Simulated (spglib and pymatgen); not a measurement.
Data:

```yaml
crystal:
  lattice:
    - [4.27215, -7.15100, 0.00000]
    - [4.27215, 7.15100, 0.00000]
    - [-1.11899, 0.00000, 8.99084]
  atoms:
    - { symbol: K, position: [0.11480, 0.44740, 0.39620] }
    - { symbol: K, position: [0.44740, 0.11480, 0.89620] }
    - { symbol: K, position: [0.17130, 0.50610, 0.89320] }
    - { symbol: K, position: [0.50610, 0.17130, 0.39320] }
    - { symbol: Tc, position: [0.67970, 0.77590, 0.20900] }
    - { symbol: Tc, position: [0.77590, 0.67970, 0.70900] }
    - { symbol: Tc, position: [0.85570, 0.95490, 0.06790] }
    - { symbol: Tc, position: [0.95490, 0.85570, 0.56790] }
    - { symbol: Cl, position: [0.51550, 0.48810, 0.05670] }
    - { symbol: Cl, position: [0.48810, 0.51550, 0.55670] }
    - { symbol: Cl, position: [0.14900, 0.12520, 0.21180] }
    - { symbol: Cl, position: [0.12520, 0.14900, 0.71180] }
    - { symbol: Cl, position: [0.40090, 0.80030, 0.17870] }
    - { symbol: Cl, position: [0.80030, 0.40090, 0.67870] }
    - { symbol: Cl, position: [0.86930, 0.66210, 0.33260] }
    - { symbol: Cl, position: [0.66210, 0.86930, 0.83260] }
    - { symbol: Cl, position: [0.97300, 0.76920, 0.94330] }
    - { symbol: Cl, position: [0.76920, 0.97300, 0.44330] }
    - { symbol: Cl, position: [0.22920, 0.82400, 0.60410] }
    - { symbol: Cl, position: [0.82400, 0.22920, 0.10410] }
```

Task: What is the symmetry of this crystal? Give space group, standard cell and sites.

Result: Monoclinic, point group m, Pearson symbol mS40; the primitive cell holds 20 atoms. Sites, in one of the equivalent choices of origin:

Space group Cc (No. 9); a = 8.5443 Å, b = 14.3020 Å, c = 9.0602 Å, α = 90.00°, β = 97.09°, γ = 90.00°

```tsv
atom	site	symmetry	x	y	z
K	4a	1	0.2811	0.1663	0.3962
K	4a	1	0.3387	0.1674	0.8932
Tc	4a	1	0.2278	0.5481	0.2090
Tc	4a	1	0.4053	0.5496	0.0679
Cl	4a	1	0.0018	0.4863	0.0567
Cl	4a	1	0.1371	0.0119	0.7118
Cl	4a	1	0.1006	0.6997	0.1787
Cl	4a	1	0.2657	0.3964	0.3326
Cl	4a	1	0.3711	0.6019	0.4433
Cl	4a	1	0.0266	0.2026	0.1041
```

Structure: Materials Project mp-28408, relaxed with DFT. Analysis: spglib and pymatgen, 0.01 Å.
